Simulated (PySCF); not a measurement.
Gas-phase reaction: 2 SnF4 + O2 ⇌ 2 SnF3 + 2 FO

Method: PySCF energies plus ideal-gas RRHO corrections (1 bar). † marks an energy on the PBE0/def2-TZVP geometry and frequencies. MP2 and CCSD(T) freeze the core. Open shells (unrestricted): O2 (multiplicity 3), SnF3 (multiplicity 2), FO (multiplicity 2, electronic degeneracy 4); the rest are closed-shell singlets. Spin-orbit splitting is ignored; it lowers the true energy and changes the entropy of FO. Sn: scalar-relativistic def2 core potential, no spin-orbit coupling. SnF3: computed as isolated molecules; such fragments, hydroxides, amides, oligomers or adducts are transient or little studied in the gas. MP2 isn't extrapolated to the basis-set limit; its ΔH°(298 K) is 1044.2 kJ in def2-SVP and 1052.6 kJ in def2-TZVPP. CCSD(T) isn't extrapolated to the basis-set limit; its ΔH°(298 K) is 949.5 kJ in def2-SVP and 968.3 kJ in def2-TZVPP. The harmonic model lacks anharmonicity and excited electronic states, which grow with temperature; levels with a mode under 35 cm⁻¹ are left out.

ΔH° and ΔS° at 298 K: BLYP/def2-TZVP† 845 kJ, 212 J/K; CCSD(T)/def2-TZVPP† 968 kJ, 212 J/K; HF/def2-TZVP† 862 kJ, 212 J/K; M06-2X/def2-TZVP† 969 kJ, 212 J/K; MP2/def2-SVP† 1044 kJ, 212 J/K.

Q: With the heat capacities included, give log10 K (1 bar) at 600, 800, 1600, 1800, 2000 K from BLYP/def2-TZVP†, CCSD(T)/def2-TZVPP†, HF/def2-TZVP†, M06-2X/def2-TZVP†, MP2/def2-SVP†.

A: 
```json
[
 {"T (K)": "600", "BLYP/def2-TZVP†": "-62.5", "CCSD(T)/def2-TZVPP†": "-73.3", "HF/def2-TZVP†": "-64.0", "M06-2X/def2-TZVP†": "-73.4", "MP2/def2-SVP†": "-79.9"},
 {"T (K)": "800", "BLYP/def2-TZVP†": "-44.2", "CCSD(T)/def2-TZVPP†": "-52.3", "HF/def2-TZVP†": "-45.3", "M06-2X/def2-TZVP†": "-52.3", "MP2/def2-SVP†": "-57.2"},
 {"T (K)": "1600", "BLYP/def2-TZVP†": "-16.9", "CCSD(T)/def2-TZVPP†": "-20.9", "HF/def2-TZVP†": "-17.4", "M06-2X/def2-TZVP†": "-20.9", "MP2/def2-SVP†": "-23.4"},
 {"T (K)": "1800", "BLYP/def2-TZVP†": "-13.9", "CCSD(T)/def2-TZVPP†": "-17.5", "HF/def2-TZVP†": "-14.4", "M06-2X/def2-TZVP†": "-17.5", "MP2/def2-SVP†": "-19.7"},
 {"T (K)": "2000", "BLYP/def2-TZVP†": "-11.5", "CCSD(T)/def2-TZVPP†": "-14.7", "HF/def2-TZVP†": "-11.9", "M06-2X/def2-TZVP†": "-14.7", "MP2/def2-SVP†": "-16.7"}
]
```
